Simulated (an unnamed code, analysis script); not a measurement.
# Magnetovolume effects in MnBr2

Aim: follow the moments and energy of MnBr2 as the cell is scaled, from three starts.

Calculated with the unnamed code; PBE with U = 5.2 eV on Mn d, PAW set soft_2.

The database entry behind the starting cell has ideal inner coordinates that were not refined, so it need not match the best structure at ambient conditions.

## Step 1: The structure

Symmetry: P-3m1, No. 164, trigonal system. Conventional cell: a = 3.820 Å, b = 3.820 Å, c = 6.190 Å, α = 90.00°, β = 90.00°, γ = 120.00°. Mn has 6 Br at 2.69 Å nearest. Nearest to Br lie 3 Mn at 2.69 Å. Farther neighbours and most contacts between anions are not listed.

Structure file:

```cif
data_structure
_symmetry_space_group_name_H-M 'P-3m1'
_symmetry_Int_Tables_number 164
_cell_length_a 3.8200
_cell_length_b 3.8200
_cell_length_c 6.1900
_cell_angle_alpha 90.000
_cell_angle_beta 90.000
_cell_angle_gamma 120.000
_cell_volume 78.23
loop_
_atom_site_label
_atom_site_type_symbol
_atom_site_symmetry_multiplicity
_atom_site_Wyckoff_symbol
_atom_site_fract_x
_atom_site_fract_y
_atom_site_fract_z
_atom_site_occupancy
Mn1 Mn 1 a 0.00000 0.00000 0.00000 1
Br1 Br 2 d 0.33333 0.66667 0.25000 1
```

## Step 2: Two spin channels first

A collinear run comes first: it shows whether moments survive, and how large they are.

Input file input.yaml:

```yaml
crystal:
  lattice:
    - [3.82, 0.0, 0.0]
    - [-1.91, 3.3082170425, 0.0]
    - [0.0, 0.0, 6.19]
  atoms:
    - { symbol: Mn, position: [0.0, 0.0, 0.0], spin: 4.5 }
    - { symbol: Br, position: [0.3333333333, 0.6666666667, 0.25] }
    - { symbol: Br, position: [0.6666666667, 0.3333333333, 0.75] }
magnetization:
  spin_polarized: true
kpoints:
  mp_grid: { grid: [5, 5, 3] }
hamiltonian:
  xc: pbe
  hubbard: { sites: [{ species: Mn, l: d, u_eff: 5.2 }] }
scf:
  occupations: { method: fermi_dirac, width: 0.02 }
  max_iter: 120
  convergence: { dr2_threshold: 1.0e-08 }
```

Launch:

```console
$ dft run input.yaml --threads 1 --pin off --max-ram 2048MiB --backend cpu --events-out ev --progress --plain --runs-dir out
```

Numbers of over 12 decimals in the logs are rounded to 6 here.

The program printed:

```text
Mn: projections on atomic orbitals take those of the free atom [Ne] 3s2 3p6 3d5 4s2, of charge +0.00 (hamiltonian.pseudopotentials.projection_atoms); the dataset's partial waves leave at most 9.0e-7 of an orbital's norm unspanned inside its sphere
Br: projections on atomic orbitals take those of the free atom [Ar 3d10] 4s2 4p5, of charge +0.00 (hamiltonian.pseudopotentials.projection_atoms); the dataset's partial waves leave at most 2.8e-6 of an orbital's norm unspanned inside its sphere
Engine: dft, x86_64-unknown-linux-gnu
Pseudopotentials: kind: paw
Pseudopotential: Mn, paw, valence charge 15, recommended cutoff 420 eV (normal), Mn.paw
Pseudopotential: Br, paw, valence charge 7, recommended cutoff 420 eV (normal), Br.paw
Functional definition: PBE
  parameter kappa = 0.804
  parameter beta = 0.066725
  exchange = pbe_x(kappa = kappa, mu = beta*pi^2/3)
  correlation = pbe_c(beta = beta)
Crystal: 3 atoms, lattice volume = 78.225 Å³
Basis set: ecut = 420 eV, 1521 PW (Γ)
Bands: 21, of which v1, the nominal top of the filled ones, is band 15 counted from 1 (14 counted from 0)
Symmetry: 12 space group operations
Space group: P-3m1 (ITA 164), of the structure as read, at distance tolerance 4.3e-5 Å
Magnetic group: BNS 164.85 (UNI 1315), of the structure as read, at distance tolerance 4.3e-5 Å
k-points: 12 of 75
Non-local potential: Mn, projectors of the file, l = 0: 3, l = 1: 2, l = 2: 3, l = 3: 1
Non-local potential: Br, projectors of the file, l = 0: 2, l = 1: 2, l = 2: 2
PAW form: soft (Blöchl's): semilocal exchange-correlation on the pseudo side does not see the compensation charge
PAW one-centre angular grid: Mn, 590 points (default); XC on 64 Gauss nodes
PAW one-centre angular grid: Br, 110 points (default); XC on 64 Gauss nodes
Initial density: superposition of atomic densities (chi_scale 0.1, normalization cell, long waves kept (reshape's long-wave potential 0.18 eV rms))
Starting moments: Σ|m| = 4.5 μB on 1 of 3 sites
Initial wavefunctions: pseudopotential atomic-orbital guess
Functional: x = pbe(κ = 0.804, μ = 0.219515), c = pbe(β = 0.066725)
SCF iter   1: F=—  HF=-9471.462559 eV  |F-HF|=—  |Δ(HF+E_count)|=         —  Δρ=2.37e-1 (↑7.39e-2 ↓2.37e-1)  dr2=1.06e2  dr2_m=5.33e0  M=2.177 μB ∫|m|=2.258 μB  β_m=0.30  ethr=3.10e-3  ⟨swp⟩=6.4  Hψ=2549  notcnv=0
preconditioner: auto → Kerker (q_TF=auto, 2.312 Å⁻¹)  [metal: Δε(μ)=0.043 eV  Ē_g=10.250 eV  σ=0.020 eV  W_gap=0.49  n_scr=22 (ndim 8)  ℏωp=19.2 eV  f_vac=0.023  D(μ)=5.92/eV (n_scr^D=66)]
spin=Collinear: Kerker preconditioning applied to the charge; magnetization (m = ρ↑ − ρ↓) channel mixes plain (no charge-response kernel on spin).
SCF iter   2: F=—  HF=-9466.709169 eV  |F-HF|=—  |Δ(HF+E_count)|=    4.75e0  Δρ=6.13e-2 (↑3.12e-2 ↓6.13e-2)  dr2=2.54e0  dr2_m=8.13e-1  M=5.000 μB ∫|m|=5.001 μB  β_m=1.00  ethr=3.10e-3  ⟨swp⟩=4.0  Hψ=1523  notcnv=0  defer=21
preconditioner: auto → Resta (q_TF=auto, 2.312 Å⁻¹)  ε∞=4.2  [insulator: Δε(μ)=2.704 eV  Ē_g=10.766 eV  σ=0.020 eV  W_gap=1.00  n_scr=22 (ndim 8)  ℏωp=19.2 eV  f_vac=0.012  D(μ)=0.00/eV (n_scr^D=0)  ε∞_Penn≈4.2]
spin=Collinear: Resta preconditioning applied to the charge; magnetization (m = ρ↑ − ρ↓) channel mixes plain (no charge-response kernel on spin).
SCF iter   3: F=—  HF=-9466.312610 eV  |F-HF|=—  |Δ(HF+E_count)|=   3.97e-1  Δρ=2.25e-2 (↑1.58e-2 ↓2.25e-2)  dr2=8.70e-1  dr2_m=1.82e-2  M=5.000 μB ∫|m|=5.001 μB  β_m=1.00  ethr=3.10e-3  ⟨swp⟩=2.8  Hψ=1135  notcnv=0  defer=29
SCF iter   4: F=—  HF=-9466.400572 eV  |F-HF|=—  |Δ(HF+E_count)|=   8.80e-2  Δρ=1.02e-2 (↑1.02e-2 ↓4.76e-3)  dr2=7.39e-2  dr2_m=3.12e-2  M=5.000 μB ∫|m|=5.001 μB  β_m=0.30  ethr=3.00e-3  ⟨swp⟩=2.5  Hψ=1117  notcnv=0  defer=37
Mixer restart at iter 4: flushing history
spin-set hold released at iteration 4 (site moments contracting): the magnetisation degrees of freedom join the quasi-Newton model from the next iteration; the mixer history was flushed
SCF iter   5: F=—  HF=-9466.577316 eV  |F-HF|=—  |Δ(HF+E_count)|=   1.77e-1  Δρ=5.48e-3 (↑5.48e-3 ↓4.68e-3)  dr2=3.26e-2  dr2_m=1.38e-2  M=5.000 μB ∫|m|=5.001 μB  β_m=0.62  ethr=2.55e-4  ⟨swp⟩=2.8  Hψ=942  notcnv=0  defer=37
SCF iter   6: F=—  HF=-9466.773117 eV  |F-HF|=—  |Δ(HF+E_count)|=   1.96e-1  Δρ=3.50e-3 (↑3.50e-3 ↓8.62e-4)  dr2=6.52e-3  dr2_m=2.73e-3  M=5.000 μB ∫|m|=5.001 μB  β_m=0.58  ethr=1.12e-4  ⟨swp⟩=2.6  Hψ=1000  notcnv=0  defer=37
SCF iter   7: F=—  HF=-9466.772600 eV  |F-HF|=—  |Δ(HF+E_count)|=   5.17e-4  Δρ=5.98e-4 (↑5.98e-4 ↓5.43e-4)  dr2=5.30e-4  dr2_m=1.38e-4  M=5.000 μB ∫|m|=5.001 μB  β_m=0.79  ethr=2.25e-5  ⟨swp⟩=2.5  Hψ=1060  notcnv=0  defer=37
SCF iter   8: F=—  HF=-9466.773452 eV  |F-HF|=—  |Δ(HF+E_count)|=   8.52e-4  Δρ=1.06e-4 (↑1.01e-4 ↓1.06e-4)  dr2=5.47e-5  dr2_m=2.11e-7  M=5.000 μB ∫|m|=5.001 μB  β_m=0.89  ethr=1.83e-6  ⟨swp⟩=2.0  Hψ=817  notcnv=0  defer=37
SCF iter   9: F=—  HF=-9466.773561 eV  |F-HF|=—  |Δ(HF+E_count)|=   1.09e-4  Δρ=3.09e-5 (↑3.09e-5 ↓2.63e-5)  dr2=3.21e-6  dr2_m=2.67e-7  M=5.000 μB ∫|m|=5.001 μB  β_m=0.95  ethr=1.89e-7  ⟨swp⟩=2.0  Hψ=739  notcnv=0  defer=37
SCF iter  10: F=—  HF=-9466.773570 eV  |F-HF|=—  |Δ(HF+E_count)|=   8.77e-6  Δρ=8.06e-6 (↑8.06e-6 ↓5.85e-6)  dr2=1.65e-7  dr2_m=2.55e-9  M=5.000 μB ∫|m|=5.001 μB  β_m=0.97  ethr=1.11e-8  ⟨swp⟩=2.0  Hψ=751  notcnv=0  defer=37
SCF iter  11: F=—  HF=-9466.773571 eV  |F-HF|=—  |Δ(HF+E_count)|=   4.06e-7  Δρ=2.58e-6 (↑2.58e-6 ↓1.86e-6)  dr2=1.81e-8  dr2_m=3.06e-10  M=5.000 μB ∫|m|=5.001 μB  β_m=0.99  ethr=5.68e-10  ⟨swp⟩=2.0  Hψ=696  notcnv=0  defer=37
SCF iter  12: F=-9466.773571 eV  HF=-9466.773571 eV  |F-HF|=1.99e-9  |Δ(HF+E_count)|=   4.51e-8  Δρ=1.02e-6 (↑1.02e-6 ↓4.80e-7)  dr2=1.41e-9  dr2_m=9.93e-11  M=5.000 μB ∫|m|=5.001 μB  ethr=3.45e-11  ⟨swp⟩=3.0  Hψ=1083  notcnv=0
SCF 1 converged in 12 iterations: F = -9466.773571 eV  dr2 = 1.41e-9
  greatest PAW one-centre occupation: 1.003 electrons in one spin orbital (limit 2), on the Mn atom at site 0 (counted from 0), in its partial waves of l = 1
SCF converged after 12 iterations
Magnetization: 5.0000 μB (17.0000 up, 12.0000 down)
Absolute magnetization: 5.0011 μB (∫|ρ↑−ρ↓|, with the PAW one-centre terms)
Spin contamination: 0.0096 ħ² per cell (⟨S²⟩ above its minimum at these occupations)
Per-site moments (μB) at R_I (Å): [(4.584723, 1.111371), (0.044907, 1.111371), (0.044907, 1.111371)]
Free energy (F): -9466.773571 eV
Harris-Foulkes:  -9466.773571 eV  (|F-HF|=1.99e-9)
Internal energy: -9466.773571 eV  (E = F + TS)
E sigma→0 (E₀):  -9466.773571 eV
Fermi energy:    6.343220 eV
--- Per-component energies (eV) ---
  E_band       = -412.813189
  E_kinetic    = 563.853882
  E_local      = -3567.812200  (includes V_loc(G=0)·N_el)
  E_nonlocal   = 395.059066
  E_hartree    = 1444.694390
  E_xc         = -639.124260
  E_vxc        = -347.834816  (∫ρ·V_xc dr)
  E_hubbard    = 0.568264  (on-site DFT+U / exact-exchange correction)
  E_vhub       = -12.433283  (the Hubbard potential's part of the band-sum identity)
  E_paw        = -5801.004242  (= ΣΔE_a)
  E_vpaw       = -333.033624  (= ΣTr[D̂ρ^β])
  E_aug_tail   = -0.000010  (compensation charges beyond the density's cutoff)
  E_ewald      = -1863.008460
  E_smearing   = -0.000000  (= −TS)
  E_closure    = -0.000000  (closes the sum)
  Σ components = -9466.773571   (vs F -9466.773571, Δ=0.00e0)
Occupation matrices written to <dir>
```

Elapsed: 1.3 s, on 1 thread of AMD EPYC 9R45, shared host; peak memory 0.39 GiB.

Spin moment in the atom's sphere by atom:

| atom | spin moment in the atom's sphere (μB) |
| --- | --- |
| Mn1 | 4.58 |
| Br2 | 0.04 |
| Br3 | 0.04 |

Tables count atoms from 1; parts of the log count from 0.

The run ends ferromagnetic, with a net moment of 5 μB a cell. With one Mn atom carrying the moment, parallel order of its images is forced by the cell, not found.

The cell's volume is scaled by the factor named; fractional positions stay, and energies count from the lowest run.

## Step 3: Factor 0.8, typed moments

Three starts at each size show whether high-spin, low-spin and non-magnetic states coexist. One mesh, built for the smallest cell, and one cutoff serve all sizes, so that energies can be subtracted.

input.yaml, the sections that differ from step 2:

```yaml
crystal:
  lattice:
    - [3.54617387, 0.0, 0.0]
    - [-1.77308693, 3.07107666, 0.0]
    - [0.0, 0.0, 5.74628698]
  atoms:
    - { symbol: Mn, position: [0.0, 0.0, 0.0], spin: 4.5 }
    - { symbol: Br, position: [0.3333333333, 0.6666666667, 0.25] }
    - { symbol: Br, position: [0.6666666667, 0.3333333333, 0.75] }
kpoints:
  mp_grid: { grid: [6, 6, 3] }
basis:
  ecutwfc: 420.0
output:
  stress: true
# magnetization, hamiltonian, scf: as in step 2
```

The program printed:

```text
Warning: output.stress: scf.convergence.dr2_threshold = 1e-8 eV is looser than the 3e-10 eV advised for a printed stress (1e-10 eV for each atom of the cell: 3). What an SCF threshold leaves in a stress goes as its square root, and in the free energy as the threshold itself, and one threshold admits the most on a small cell: [figures from the program's tests cut] Set scf.convergence.dr2_threshold to 3e-10 eV or tighter. The threshold is an SCF's pass mark: one that does not reach it within its budget of iterations ends unconverged, or closes short of it on a stop that the run arms, and scf.convergence.dr2_threshold's page says what that costs each kind of run
[...]
Crystal: 3 atoms, lattice volume = 62.580 Å³
Basis set: ecut = 420 eV, 1237 PW (Γ)
Bands: 21, of which v1, the nominal top of the filled ones, is band 15 counted from 1 (14 counted from 0)
Symmetry: 12 space group operations
[...]
k-points: 17 of 108
[...]
Starting moments: Σ|m| = 4.5 μB on 1 of 3 sites
[...]
SCF iter   1: F=—  HF=-9471.002136 eV  |F-HF|=—  |Δ(HF+E_count)|=         —  Δρ=2.38e-1 (↑7.73e-2 ↓2.38e-1)  dr2=8.78e1  dr2_m=4.18e0  M=2.381 μB ∫|m|=2.474 μB  β_m=0.30  ethr=3.10e-3  ⟨swp⟩=6.4  Hψ=3616  notcnv=0
[...]
SCF iter  11: F=-9465.688892 eV  HF=-9465.688892 eV  |F-HF|=9.96e-9  |Δ(HF+E_count)|=   2.16e-7  Δρ=1.98e-6 (↑1.98e-6 ↓1.35e-6)  dr2=5.94e-9  dr2_m=3.86e-10  M=5.000 μB ∫|m|=5.001 μB  ethr=3.45e-11  ⟨swp⟩=3.7  Hψ=3053  notcnv=0
SCF 1 converged in 11 iterations: F = -9465.688892 eV  dr2 = 5.94e-9
[...]
SCF converged after 11 iterations
Magnetization: 5.0000 μB (17.0000 up, 12.0000 down)
Absolute magnetization: 5.0001 μB (∫|ρ↑−ρ↓|, with the PAW one-centre terms)
[...]
Per-site moments (μB) at R_I (Å): [(4.385993, 1.031705), (0.084665, 1.031705), (0.084665, 1.031705)]
Free energy (F): -9465.688892 eV
[...]
Internal energy: -9465.688892 eV  (E = F + TS)
E sigma→0 (E₀):  -9465.688892 eV
Fermi energy:    9.477548 eV
[...]
--- Stress (GPa, compression-positive) ---
       22.779871      -0.000000       0.000000
       -0.000000      22.779871      -0.000000
        0.000000      -0.000000      20.853530
  P = ⅓ Tr σ = 22.1378 GPa (221.378 kbar)
Occupation matrices written to <dir>
```

Elapsed: 1.6 s, on 1 thread; peak memory 0.4 GiB.

It ends ferromagnetic, with 4.39 μB on the largest site.

## Step 4: Factor 0.8, starting moments cut to 30 %

The density is converged from the given moments; the state reached depends on that start.

Changes to input.yaml since step 3:

```diff
@@ -6,3 +6,3 @@
   atoms:
-    - { symbol: Mn, position: [0.0, 0.0, 0.0], spin: 4.5 }
+    - { symbol: Mn, position: [0.0, 0.0, 0.0], spin: 1.35 }
     - { symbol: Br, position: [0.3333333333, 0.6666666667, 0.25] }
```

The program printed:

```text
[...]
Crystal: 3 atoms, lattice volume = 62.580 Å³
Basis set: ecut = 420 eV, 1237 PW (Γ)
Bands: 20, of which v1, the nominal top of the filled ones, is band 15 counted from 1 (14 counted from 0)
Symmetry: 12 space group operations
[...]
k-points: 17 of 108
[...]
Free energy (F): -9465.688892 eV
[...]
Internal energy: -9465.688892 eV  (E = F + TS)
E sigma→0 (E₀):  -9465.688892 eV
Fermi energy:    9.477532 eV
[...]
--- Stress (GPa, compression-positive) ---
       22.779762      -0.000000       0.000000
       -0.000000      22.779762      -0.000000
        0.000000      -0.000000      20.853421
  P = ⅓ Tr σ = 22.1376 GPa (221.376 kbar)
Occupation matrices written to <dir>
[key lines of the parts left out:]
SCF converged after 15 iterations
Magnetization: 5.0000 μB (17.0000 up, 12.0000 down)
```

The job ended after 1.8 s (1 thread; peak memory 0.41 GiB).

It ends ferromagnetic, with 4.39 μB on the largest site.

## Step 5: Factor 0.9, typed moments

A self-consistent run from these starting moments shows which magnetic state they lead to.

input.yaml, the sections that differ from step 4:

```yaml
crystal:
  lattice:
    - [3.68816945, 0.0, 0.0]
    - [-1.84408472, 3.19404844, 0.0]
    - [0.0, 0.0, 5.97637929]
  atoms:
    - { symbol: Mn, position: [0.0, 0.0, 0.0], spin: 4.5 }
    - { symbol: Br, position: [0.3333333333, 0.6666666667, 0.25] }
    - { symbol: Br, position: [0.6666666667, 0.3333333333, 0.75] }
# magnetization, kpoints, hamiltonian, scf, basis, output: as in step 4
```

The program printed:

```text
[...]
Crystal: 3 atoms, lattice volume = 70.403 Å³
Basis set: ecut = 420 eV, 1387 PW (Γ)
Bands: 21, of which v1, the nominal top of the filled ones, is band 15 counted from 1 (14 counted from 0)
Symmetry: 12 space group operations
[...]
k-points: 17 of 108
[...]
Free energy (F): -9466.455126 eV
[...]
Internal energy: -9466.455126 eV  (E = F + TS)
E sigma→0 (E₀):  -9466.455126 eV
Fermi energy:    7.862494 eV
[...]
--- Stress (GPa, compression-positive) ---
       10.750487      -0.000000      -0.000000
        0.000000      10.750487       0.000000
       -0.000000       0.000000       9.468255
  P = ⅓ Tr σ = 10.3231 GPa (103.231 kbar)
Occupation matrices written to <dir>
[key lines of the parts left out:]
SCF converged after 12 iterations
Magnetization: 5.0000 μB (17.0000 up, 12.0000 down)
```

Elapsed: 1.7 s, on 1 thread; peak memory 0.39 GiB.

It ends ferromagnetic, with 4.50 μB on the largest site.

Between step 3 and this run (scale 0.9) the value for the largest spin moment in the atom's sphere moves from 4.39 μB to 4.50 μB (+3 %).

## Step 6: Factor 1, typed moments

Changes to input.yaml since step 5:

```diff
@@ -2,5 +2,5 @@
   lattice:
-    - [3.68816945, 0.0, 0.0]
-    - [-1.84408472, 3.19404844, 0.0]
-    - [0.0, 0.0, 5.97637929]
+    - [3.82, 0.0, 0.0]
+    - [-1.91, 3.30821704, 0.0]
+    - [0.0, 0.0, 6.19]
   atoms:
```

The program printed:

```text
[...]
Crystal: 3 atoms, lattice volume = 78.225 Å³
Basis set: ecut = 420 eV, 1521 PW (Γ)
Bands: 21, of which v1, the nominal top of the filled ones, is band 15 counted from 1 (14 counted from 0)
Symmetry: 12 space group operations
[...]
k-points: 17 of 108
[...]
Free energy (F): -9466.775590 eV
[...]
Internal energy: -9466.775590 eV  (E = F + TS)
E sigma→0 (E₀):  -9466.775590 eV
Fermi energy:    6.343478 eV
[...]
--- Stress (GPa, compression-positive) ---
        3.699094      -0.000000      -0.000000
       -0.000000       3.699094       0.000000
        0.000000       0.000000       2.815095
  P = ⅓ Tr σ = 3.4044 GPa (34.044 kbar)
Occupation matrices written to <dir>
[key lines of the parts left out:]
SCF converged after 12 iterations
Magnetization: 5.0000 μB (17.0000 up, 12.0000 down)
```

Elapsed: 1.9 s, on 1 thread; peak memory 0.43 GiB.

It ends ferromagnetic, with 4.58 μB on the largest site.

Between step 3 and this run (scale 1) the value for the largest spin moment in the atom's sphere moves from 4.39 μB to 4.58 μB (+5 %).

(Continued in part 2 of 2.)

[Logs and program files are shortened in this print: banners, set-up blocks, solver, clock and traceback lines can be left out without a mark of their own.]

[Logs are printed without paths, hosts, clocks, repeated set-up lines and the standing remarks that a program may print on its own settings, such as how far it seeks lower states.]

[Hosts, paths, dates, database ids (printed as entryN), source tags and the programs' standing remarks are cut or masked in the printed files.]

[Where the input sets lower_state_search to off, the program did not look for lower states, so one may exist.]
